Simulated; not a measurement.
# The valence band of NiBi2 as photoemission sees it

Aim: the valence spectrum of NiBi2 from He I to hard X-rays, and which orbitals make each feature.

Calculated with an electronic-structure code; DFT, r2SCAN, plane-wave PAW, default files, scalar-relativistic, in the first sound run; inputs show where later runs differ.

Most raw output is cut from this account.

## Step 1: Set-up

Symmetry: C2/m, No. 12, monoclinic system. Conventional cell: a = 12.805 Å, b = 4.041 Å, c = 5.512 Å, α = 90.00°, β = 100.99°, γ = 90.00°. Bi has 4 Ni at 2.72 to 2.92 Å nearest. Nearest to Bi lie 3 Ni at 2.75 to 2.76 Å. Ni has 2 Ni at 2.61 Å and 7 Bi at 2.72 to 2.92 Å nearest. Farther neighbours are not listed.

## Step 2: The base run

First the ground state, then the DOS by atom and shell, which the cross sections turn into spectra. The DOS is taken on a denser mesh than the density.

input.yaml reads:

```yaml
crystal:
  lattice:
    - [6.40242, -2.02027, 0.0]
    - [6.40242, 2.02027, 0.0]
    - [-1.05058, 0.0, 5.41069]
  atoms:
    - { symbol: Bi, position: [0.84072, 0.84072, 0.17996] }
    - { symbol: Bi, position: [0.15928, 0.15928, 0.82004] }
    - { symbol: Bi, position: [0.58283, 0.58283, 0.3019] }
    - { symbol: Bi, position: [0.41717, 0.41717, 0.6981] }
    - { symbol: Ni, position: [0.76876, 0.76876, 0.6517], spin: 1.0 }
    - { symbol: Ni, position: [0.23124, 0.23124, 0.3483], spin: 1.0 }
magnetization:
  spin_polarized: true
kpoints:
  mp_grid: { grid: [10, 10, 6] }
  band_path:
    path:
      - [[0.0, 0.0, 0.0], [-0.275831, 0.275831, 0.0]]
      - [[-0.724169, -0.275831, 0.0], [-0.5, -0.5, 0.0], [0.0, 0.0, 0.0], [-0.5, -0.5, 0.5], [-0.735607, -0.264393, 0.5]]
      - [[-0.264393, 0.264393, 0.5], [0.0, 0.0, 0.5], [0.0, 0.0, 0.0]]
      - [[-0.5, 0.0, 0.5], [0.0, 0.0, 0.0], [-0.5, 0.0, 0.0]]
    npoints: 10
scf:
  occupations: { method: fermi_dirac, width: 0.05 }
  n_extra_bands: 16
hamiltonian:
  xc: r2scan
  pseudopotentials: { kind: paw }
output:
  forces: true
  stress: true
  dos:
    projected: true
    de: 0.05
    e_range: [-28, 12]
    nscf_kmesh: { grid: [16, 16, 12] }
  fatbands: true
  write_density: true
  write_potential: true
  elf: true
  volumetric_format: npy
```

The run is started by

```bash
> dft run input.yaml --threads 4 --pin off --max-ram 8192MiB --backend cpu --events-out ev --progress --plain --runs-dir out
```

Wall time 7.5 min (4 threads of Arm Neoverse V2, shared host); peak memory 7.3 GiB.

This step gave:

```yaml
free_energy: -61334.6359 eV
energy_at_zero_smearing: -61334.6241 eV
smearing_term_ts: 0.02369 eV
fermi_energy: 13.27 eV
symmetry_operations: 4
pressure: 0.4774 GPa
zero_of_energy: Fermi level
share_of_occupied_states_in_no_projected_shell: 0.0065 of the occupied states in the window
dos_at_the_fermi_level: 2.674 states/eV/cell
```

Electronic bands along the path, in eV, zero at the Fermi level; # counts the bands kept:

| point | up #18 | up #19 | up #20 | up #21 | down #18 | down #19 | down #20 | down #21 |
| --- | --- | --- | --- | --- | --- | --- | --- | --- |
| Γ | -1.34 | -0.07 | 0.21 | 0.58 | -1.34 | -0.07 | 0.21 | 0.58 |
| halfway | -1.33 | -1.04 | -0.54 | -0.05 | -1.33 | -1.04 | -0.54 | -0.05 |
| C | -1.41 | -1.29 | -1.00 | -0.64 | -1.41 | -1.29 | -1.00 | -0.64 |
| jump to C2 | -1.41 | -1.29 | -1.00 | -0.64 | -1.41 | -1.29 | -1.00 | -0.64 |
| halfway | -1.15 | -0.85 | 0.00 | 0.17 | -1.15 | -0.85 | 0.00 | 0.17 |
| Y2 | -1.05 | -0.84 | 0.16 | 0.76 | -1.05 | -0.84 | 0.16 | 0.76 |
| halfway | -1.12 | -0.41 | 0.68 | 1.30 | -1.12 | -0.41 | 0.68 | 1.30 |
| Γ | -1.34 | -0.07 | 0.21 | 0.58 | -1.34 | -0.07 | 0.21 | 0.58 |
| halfway | -0.94 | -0.13 | 1.32 | 1.36 | -0.94 | -0.13 | 1.32 | 1.36 |
| M2 | -0.78 | -0.65 | 0.53 | 0.57 | -0.78 | -0.65 | 0.53 | 0.57 |
| halfway | -0.69 | -0.51 | -0.09 | 0.12 | -0.69 | -0.51 | -0.09 | 0.12 |
| D | -1.18 | -1.10 | -0.72 | 0.52 | -1.18 | -1.10 | -0.72 | 0.52 |
| jump to D2 | -1.18 | -1.10 | -0.72 | 0.52 | -1.18 | -1.10 | -0.72 | 0.52 |
| halfway | -1.19 | -1.01 | -0.57 | 1.07 | -1.19 | -1.01 | -0.57 | 1.07 |
| A | 0.00 | 0.34 | 0.89 | 0.97 | 0.00 | 0.34 | 0.89 | 0.97 |
| halfway | -0.73 | -0.31 | 0.82 | 1.37 | -0.73 | -0.31 | 0.82 | 1.37 |
| Γ | -1.34 | -0.07 | 0.21 | 0.58 | -1.34 | -0.07 | 0.21 | 0.58 |
| jump to L2 | -1.12 | -0.91 | -0.74 | -0.05 | -1.12 | -0.91 | -0.74 | -0.05 |
| halfway | -1.10 | -0.90 | -0.25 | 0.04 | -1.10 | -0.90 | -0.25 | 0.04 |
| Γ | -1.34 | -0.07 | 0.21 | 0.58 | -1.34 | -0.07 | 0.21 | 0.58 |
| halfway | -1.27 | -0.92 | -0.39 | -0.05 | -1.27 | -0.92 | -0.39 | -0.05 |
| V2 | -1.37 | -1.31 | -1.08 | -0.65 | -1.37 | -1.31 | -1.08 | -0.65 |

Of the projections kept (Bi s, Bi p, Ni s, Ni d, not projected), the largest for each band there; the rest of the weight can lie on other orbitals:

```
point     up #18     up #19     up #20     up #21   down #18   down #19   down #20   down #21
    Γ  Ni d 0.80  Bi p 0.63  Bi p 0.53  Bi p 0.66  Ni d 0.80  Bi p 0.63  Bi p 0.53  Bi p 0.66
    C  Ni d 0.89  Ni d 0.78  Ni d 0.75  Ni d 0.71  Ni d 0.89  Ni d 0.78  Ni d 0.75  Ni d 0.71
   C2  Ni d 0.89  Ni d 0.78  Ni d 0.75  Ni d 0.71  Ni d 0.89  Ni d 0.78  Ni d 0.75  Ni d 0.71
   Y2  Ni d 0.55  Ni d 0.69  Bi p 0.63  Bi p 0.67  Ni d 0.55  Ni d 0.69  Bi p 0.63  Bi p 0.67
    Γ  Ni d 0.80  Bi p 0.63  Bi p 0.53  Bi p 0.66  Ni d 0.80  Bi p 0.63  Bi p 0.53  Bi p 0.66
   M2  Bi p 0.87  Ni d 0.47  Bi p 0.67  Bi p 0.57  Bi p 0.87  Ni d 0.47  Bi p 0.67  Bi p 0.57
```

The DOS has structure finer than the step of the table below, so its rows give means over 1 eV, whole bins alone (the curve runs from -25.3 to 8.62 eV). Peaks (eV: height): total -23.7: 155; Ni 3d -2.5: 6.49, -1.4: 12.9; Bi 6p -4.8: 3.14, -4.0: 2.61, -3.1: 3.27, 3.2: 3.01; Bi 6s -11.5: 2.78, -11.1: 3.52, -10.4: 3.50; Ni 4s -13.4: 0.170, -5.5: 0.331, 4.4: 0.973, 5.1: 1.17.

* holds the states left over by the projection beside any projected weight of its own. DOS against E, zero at the Fermi level; means over each step; values in states/eV/cell:

```
E (eV)  total    Ni 3d    Bi 6p    Bi 6s    Ni 4s   Ni 4p*    Bi 5d
   -24   35.2  0.00919   0.0198  0.00507   0.0123   2.9e-4     35.1
   -23   4.83   9.5e-4  0.00179   3.3e-4   6.7e-4   2.6e-5     4.82
   -22      0        0        0        0        0        0        0
   -21      0        0        0        0        0        0        0
   -20      0        0        0        0        0        0        0
   -19      0        0        0        0        0        0        0
   -18      0        0        0        0        0        0        0
   -17      0        0        0        0        0        0        0
   -16      0        0        0        0        0        0        0
   -15      0        0        0        0        0        0        0
   -14  0.303   1.2e-4   0.0216    0.217   0.0636   4.5e-5        0
   -13   1.15  0.00220    0.159    0.840    0.144   5.7e-4   6.9e-4
   -12   2.08   0.0141    0.274     1.69   0.0931  0.00495  0.00248
   -11   2.95   0.0580    0.244     2.58   0.0500   0.0112  0.00367
   -10   1.52   0.0468   0.0633     1.40  0.00793  0.00505  0.00121
    -9      0        0        0        0        0        0        0
    -8      0        0        0        0        0        0        0
    -7      0        0        0        0        0        0        0
    -6  0.812   0.0444    0.577   0.0380    0.144  0.00701  0.00149
    -5   2.73    0.255     2.00    0.157    0.279   0.0338  0.00426
    -4   3.17    0.647     2.13    0.176    0.157   0.0500  0.00457
    -3   5.70     2.92     2.42    0.157    0.104   0.0985  0.00740
    -2   10.4     7.93     2.09    0.135   0.0996    0.153  0.00712
    -1   7.54     5.40     1.77    0.170   0.0705    0.133  0.00501
     0   2.91     1.04     1.59    0.125   0.0522    0.101  0.00262
     1   2.84    0.566     1.95   0.0990   0.0815    0.140  0.00255
     2   3.18    0.393     2.42   0.0664   0.0998    0.199  0.00223
     3   3.37    0.303     2.70   0.0312    0.104    0.230  0.00139
     4   2.39    0.119     1.45   0.0194    0.476    0.325  0.00142
     5   2.73   0.0600    0.836   0.0274    0.947    0.854  0.00186
     6   1.82   0.0206    0.247  0.00904    0.230     1.31   4.4e-4
     7   2.74   0.0211    0.179  0.00775    0.126     2.41   3.3e-4
     8   3.10   0.0183    0.147   0.0117    0.123     2.80   2.8e-4
```

Simulated valence spectra by photon energy, shown to 13 eV, since a deeper line would dwarf them at some energies; the 100 % can be that line's tail at the edge; this run's widths, added to any smearing of the DOS itself: Gaussian 0.45 eV, Lorentzian 0.1 eV plus 0.05 an eV of depth. The intensity by binding energy, zero at the Fermi level; values in % of the maximum within 13 eV:

```csv
binding energy (eV),21.2 eV,100 eV,1486.7 eV,5414.7 eV,5950 eV
-1.0,1.81,1.01,2.04,3.19,3.02
-0.5,3.98,1.79,3.17,4.96,4.74
0.0,31.2,8.71,14.7,26.4,25.8
0.5,67.6,25.4,35.7,54.3,52.9
1.0,77.2,54.1,59.9,59.0,56.8
1.5,98.2,99.3,99.2,70.5,66.9
2.0,99.5,84.1,87.4,71.5,68.2
2.5,91.5,58.4,66.2,68.6,66.1
3.0,92.4,33.0,47.1,73.2,71.3
3.5,78.1,16.1,31.4,64.8,63.5
4.0,74.4,9.35,26.0,64.3,63.1
4.5,77.9,6.61,25.1,68.3,67.2
5.0,62.9,4.27,20.4,57.3,56.3
5.5,39.9,2.54,14.2,39.5,38.7
6.0,21.0,1.49,8.48,22.8,22.2
6.5,6.72,0.844,4.37,10.4,10.1
7.0,3.03,0.651,3.46,7.74,7.41
7.5,2.06,0.583,3.40,7.60,7.27
8.0,1.70,0.557,3.62,8.30,7.96
8.5,1.68,0.559,4.11,9.91,9.56
9.0,2.11,0.600,5.16,13.4,13.1
9.5,3.98,0.748,8.14,23.7,23.4
10.0,11.0,1.26,18.0,58.1,58.0
10.5,18.4,1.76,28.5,94.7,94.8
11.0,15.5,1.70,30.0,99.8,99.8
11.5,-,1.48,27.5,90.9,90.7
12.0,-,1.27,23.2,75.0,74.7
12.5,-,1.14,19.2,59.9,59.4
```

Maxima picked by a test of local sharpness, so broad peaks and shoulders can be missing; peaks within 0.45 eV of a curve's cut are left out. Valence peaks, by row:

```
photon energy (eV)  binding energy (eV)  height (% of the maximum within 13 eV)  main shell  its share (%)
              21.2                 10.6                                   18.67       Bi 6s          74.06
              21.2                 4.55                                   78.17       Bi 6p          95.53
              21.2                    3                                   92.53       Bi 6p          86.74
              21.2                  1.7                                     100       Bi 6p          66.35
               100                23.65                                   160.9       Bi 5d          99.95
               100                 1.55                                     100       Ni 3d           99.2
              1487                23.65                                    1216       Bi 5d          99.98
              1487                10.95                                   30.01       Bi 6s           80.3
              1487                 1.55                                     100       Ni 3d           82.6
              5415                23.65                                    2206       Bi 5d          99.97
              5415                10.95                                     100       Bi 6s          87.54
              5415                 4.55                                   68.61       Bi 6p          77.79
              5415                 3.05                                   73.49       Bi 6p          78.55
              5415                  1.7                                   71.73       Bi 6p          66.11
              5950                23.65                                    2019       Bi 5d          99.97
              5950                 10.9                                     100       Bi 6s          88.39
              5950                 4.55                                   67.44       Bi 6p          78.16
              5950                 3.05                                   71.63       Bi 6p          79.58
              5950                 1.95                                   68.28       Bi 6p          71.94
```

Shapes are the site's partial DOS without matrix elements, which overweights lines from ligand s bands. Table of intensity, Ni L-alpha by emission energy less the core level's binding energy, zero at the Fermi level; read off at these points:

emission energy less the core level's binding energy (eV), intensity, Ni L-alpha (% of the unpolarised maximum) and a bar:
```
    -25.0        0.1 
    -24.0        0.1 
    -23.0        0.1 
    -22.0        0.1 
    -21.0        0.1 
    -20.0        0.1 
    -19.0        0.1 
    -18.0        0.1 
    -17.0        0.1 
    -16.0        0.1 
    -15.0        0.2 
    -14.0        0.2 
    -13.0        0.3 
    -12.0        0.5 
    -11.0        0.9 
    -10.0        0.8 
     -9.0        0.6 
     -8.0        0.7 
     -7.0        1.1 
     -6.0        2.3 #
     -5.0        5.7 ##
     -4.0       13.1 ####
     -3.0       40.0 ############
     -2.0       89.6 ###########################
     -1.6       99.8 ##############################
     -1.0       62.6 ###################
      0.0       14.6 ####
      1.0        3.4 #
```

Shapes are the site's partial DOS without matrix elements, which overweights lines from ligand s bands. Emission peaks, by row:

| line | energy (eV) | height (%) |
| --- | --- | --- |
| Ni L-alpha | -1.6 | 100 |

Electrostatic potential energy in the ac plane of the conventional cell at fractional y = 0.000, with atoms of Bi and Ni within 0.2 Å of it. With pseudopotentials it is smooth inside the atoms' cores, unlike the true potential.

Values in eV, 8 rows by 16 columns, each cell a mean:
```
 16   2 -47 -26  12  14   8   8  14  16  16  15  12  11  15  16
 15 -16 -79 -37  12   5 -44 -33  10  16  16  11  -8   8  16  16
 15   1 -25   1  14  -8 -76 -46  11  16  15 -12 -53  -4  16  16
 16  14  12  10  10   4 -23  -2  13  10  11  -5 -25   9  16  16
 16  16  10 -31 -21  12  12  13  -3 -41  -8  12  12   9  11  15
 16  16   6 -44 -19  14  16  13 -33 -80 -21  13   1 -41 -15  13
 16  16  13   3  11  16  16  13 -12 -34   4  13 -24 -80 -31  13
 16  14   8   9  15  16  15  15  12  11  14  14  -6 -34   1  15
```
Columns run along a (12.8 Å; values clipped at the 3rd and 97th percentile), rows up along c (5.5 Å), edges of the conventional cell, whose origin can differ from the input's. Atoms in or near the plane, at fractional coordinates: Bi at (0.84, 0.18), Bi at (0.16, 0.82), Bi at (0.58, 0.30), Bi at (0.42, 0.70), Ni at (0.77, 0.65), Ni at (0.23, 0.35).

ELF of down spins in the ac plane of the conventional cell at fractional y = 0.000, with atoms of Bi and Ni within 0.2 Å of it. It is the smooth field of the valence electrons, not physical close to the nuclei.

Ten even steps from '0' (0.03) to '9' (0.64), each cell a mean:
```
025765555421135665432100123455554200
147752145421356677631000123334432100
157632135422465457741001232222222100
257641245433552126751012223443222210
147765554334532226642112225885223210
125565543334542246643233335874222100
012333332234555566655444323542222100
000122223323455556666555432222332100
001222246532444445665455442234444421
001232369742322135652125443445666652
111232357532211136641225433455346763
001222233222210036752255433452125773
001123322232100026776665323542225763
000234444431000124676653113553357751
002456555421001333455421013456666520
```
Columns run along a (12.8 Å), rows up along c (5.5 Å), edges of the conventional cell, whose origin can differ from the input's. Atoms in or near the plane, at fractional coordinates: Bi at (0.84, 0.18), Bi at (0.16, 0.82), Bi at (0.58, 0.30), Bi at (0.42, 0.70), Ni at (0.77, 0.65), Ni at (0.23, 0.35).

Valence density in the ac plane of the conventional cell at fractional y = 0.000, with atoms of Bi and Ni within 0.2 Å of it. It is the smooth field of the valence electrons, not physical close to the nuclei.

Ten steps, logarithmic in the rise over the least value, from '0' (0 e/Å³) to '9' (49 e/Å³), each cell a mean:
```
000123331000000000000000000001100000
000245542000001111000000000000000000
001255542000023432100000000111000000
001245531000135553100000002553100000
000133310000245653100000015995100000
000011100000245542000000026984100000
000000000000123321000000014652000000
000000013311011100011111011110000000
000000257631000000123432100000000000
000000379831000000135553100011221000
000000368620000000245653100013443100
000000133210000000245541000135554100
000000011000000000123210000145553100
000000000000000000011100000134542000
000001110000000000000000000012211000
```
Columns run along a (12.8 Å), rows up along c (5.5 Å), edges of the conventional cell, whose origin can differ from the input's. Atoms in or near the plane, at fractional coordinates: Bi at (0.84, 0.18), Bi at (0.16, 0.82), Bi at (0.58, 0.30), Bi at (0.42, 0.70), Ni at (0.77, 0.65), Ni at (0.23, 0.35).

Recipe: projected DOS times atomic cross section and asymmetry factor (linear light, 0° from the polarisation), occupied states only, Fermi edge at 300 K, a Lorentzian width of 0.1 eV growing by 0.05 eV per eV of binding energy, and a resolution of 0.45 eV. Curves are cut 10 eV under the photon energy, above any shell that the free atom's threshold puts out of reach, or at the lower edge of the window: 11.2 eV at 21.2 eV, 25.3 eV at 100 eV, 25.3 eV at 1486.7 eV, 25.3 eV at 5414.7 eV and 25.3 eV at 5950 eV. A star in tables and legends marks shells that hold the states left over by the projection (0.7 % of the filled ones), a stand-in for orbitals that the files don't project on. Matrix elements of the solid and inelastic losses aren't modelled, nor non-dipole terms, which matter above 3 keV.

Share of each shell in the spectrum's area (%), by photon energy:

| shell | 21.2 eV | 100 eV | 1486.7 eV | 5414.7 eV | 5950 eV |
| --- | --- | --- | --- | --- | --- |
| Bi 6s | 6.1 | 0.3 | 2.9 | 5.9 | 6.4 |
| Bi 6p | 80.0 | 0.6 | 2.9 | 5.7 | 6.1 |
| Bi 5d | 0.0 | 61.7 | 88.0 | 87.5 | 86.7 |
| Ni 3d | 13.5 | 37.2 | 5.8 | 0.5 | 0.4 |

Cross sections used, in Mb an electron:

| shell | 21.2 eV | 100 eV | 1486.7 eV | 5414.7 eV | 5950 eV |
| --- | --- | --- | --- | --- | --- |
| Bi 6s | 0.44 | 0.016 | 5.5e-4 | 6.3e-5 | 5.3e-5 |
| Bi 6p | 1.4 | 0.019 | 3.6e-4 | 3.9e-5 | 3.2e-5 |
| Bi 5d | - | 0.42 | 0.0041 | 2.3e-4 | 1.8e-4 |
| Ni 3d | 0.56 | 0.81 | 6.8e-4 | 4.5e-6 | 3.0e-6 |

The starting moments died away, so the state found is non-magnetic. At the Fermi level the DOS is 2.67 states/eV a cell, and on the broadened curves Bi 6p holds 57 % of the total there.

## Step 3: With spin–orbit coupling

This step: DFT, r2SCAN, plane-wave PAW, default files, with spin-orbit coupling.

Spin–orbit coupling splits and shifts levels of heavy atoms, so the bands are solved again with spinors.

Edit input.yaml of step 2 so:

```diff
@@ -10,6 +10,7 @@
     - { symbol: Bi, position: [0.41717, 0.41717, 0.6981] }
-    - { symbol: Ni, position: [0.76876, 0.76876, 0.6517], spin: 1.0 }
-    - { symbol: Ni, position: [0.23124, 0.23124, 0.3483], spin: 1.0 }
+    - { symbol: Ni, position: [0.76876, 0.76876, 0.6517], spin: 1.0, spin_axis: [0, 0, 1] }
+    - { symbol: Ni, position: [0.23124, 0.23124, 0.3483], spin: 1.0, spin_axis: [0, 0, 1] }
 magnetization:
-  spin_polarized: true
+  noncollinear: true
+  spin_orbit: true
 kpoints:
@@ -25,6 +26,6 @@
   occupations: { method: fermi_dirac, width: 0.05 }
-  n_extra_bands: 16
+  n_extra_bands: 32
 hamiltonian:
   xc: r2scan
-  pseudopotentials: { kind: paw }
+  pseudopotentials: { kind: paw_fr }
 output:
@@ -37,6 +38,3 @@
     nscf_kmesh: { grid: [16, 16, 12] }
+    method: { smearing: { sigma: 0.08, scheme: gaussian } }
   fatbands: true
-  write_density: true
-  write_potential: true
-  elf: true
-  volumetric_format: npy
```

Run time: 17 min. Hardware: 4 threads; peak memory 6.6 GiB.

Residual by cycle:

cycle, log10 residual and a bar from the least value:
```
        1        1.7 ##############################
        3        0.7 ###########################
        5        0.8 ###########################
        7        0.4 ##########################
        9       -1.1 ######################
       11       -1.1 ######################
       14       -1.9 ####################
       16       -3.4 ###############
       18       -5.2 ##########
       20       -6.6 ######
       22       -7.7 ###
       24       -8.7
```

The run was cut off at its time limit.

After 24 cycles the residual stands at 2.0e-9.

## Step 4: Antiparallel moments

This step: DFT, r2SCAN, plane-wave PAW, default files, scalar-relativistic.

The spectrum can hang on the magnetic order, so an antiparallel start is tried.

Edit input.yaml of step 3 so:

```diff
@@ -10,7 +10,6 @@
     - { symbol: Bi, position: [0.41717, 0.41717, 0.6981] }
-    - { symbol: Ni, position: [0.76876, 0.76876, 0.6517], spin: 1.0, spin_axis: [0, 0, 1] }
-    - { symbol: Ni, position: [0.23124, 0.23124, 0.3483], spin: 1.0, spin_axis: [0, 0, 1] }
+    - { symbol: Ni, position: [0.76876, 0.76876, 0.6517], spin: 1.0 }
+    - { symbol: Ni, position: [0.23124, 0.23124, 0.3483], spin: -1.0 }
 magnetization:
-  noncollinear: true
-  spin_orbit: true
+  spin_polarized: true
 kpoints:
@@ -26,6 +25,6 @@
   occupations: { method: fermi_dirac, width: 0.05 }
-  n_extra_bands: 32
+  n_extra_bands: 16
 hamiltonian:
   xc: r2scan
-  pseudopotentials: { kind: paw_fr }
+  pseudopotentials: { kind: paw }
 output:
@@ -38,3 +37,2 @@
     nscf_kmesh: { grid: [16, 16, 12] }
-    method: { smearing: { sigma: 0.08, scheme: gaussian } }
   fatbands: true
```

Run time: 17 min. Hardware: 4 threads; peak memory 7.3 GiB.

The run was cut off at the time limit after its SCF cycle had converged; no result of it is taken.

(Part 1 of 2 ends here.)

[Logs are printed without paths, hosts, clocks, repeated set-up lines and the standing remarks that a program may print on its own settings, such as how far it seeks lower states.]

[Hosts, paths, dates, database ids (printed as entryN), source tags and the programs' standing remarks are cut or masked in the printed files.]

[Maps of the electrostatic potential energy from the program leave out the sawtooth potential of an applied field or a dipole correction, so their vacuum need not be flat; work functions include it.]

[Peak lists hold at most the 14 tallest peaks of each spectrum; further lines can be left out.]
